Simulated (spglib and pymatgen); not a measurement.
## Nd4Mg7Ge6: one structure

```
Nd4Mg7Ge6
1.0
    8.33654    -2.20536     0.00000
    8.33654     2.20536     0.00000
   -6.70424     0.00000    10.57015
Nd Mg Ge
4 7 6
Cartesian
  1.85918   0.00000   4.08748
  8.10965   0.00000   6.48267
  5.10105   0.00000   1.68383
  4.86778   0.00000   8.88633
 -0.26464   0.00000   1.47137
 10.23348   0.00000   9.09879
 -1.62283   0.00000   4.19107
 11.59167   0.00000   6.37909
 10.46628   0.00000   1.63415
 -0.49745   0.00000   8.93601
  4.98442   0.00000   5.28508
 -2.36438   0.00000   6.88751
 12.33322   0.00000   3.68264
  2.30835   0.00000   0.26425
  7.66049   0.00000  10.30590
  8.05553   0.00000   3.29260
  1.91331   0.00000   7.27755
```

### Question
Give the reciprocal lattice vectors (with 2π) and the volume of the Brillouin zone.

### Answer
rows in 1/Å:
```
 0.3768  -1.4245   0.2390
 0.3768   1.4245   0.2390
 0.0000   0.0000   0.5944
```

Zone volume 0.6382 Å⁻³.

### Question
Reduce the Γ-centred 8×8×4 Monkhorst–Pack mesh by symmetry and time reversal: how many points are left?

### Answer
78 of 256.

Structure: Materials Project mp-1188412, relaxed with DFT. (spglib and pymatgen; tolerance 0.01 Å.)
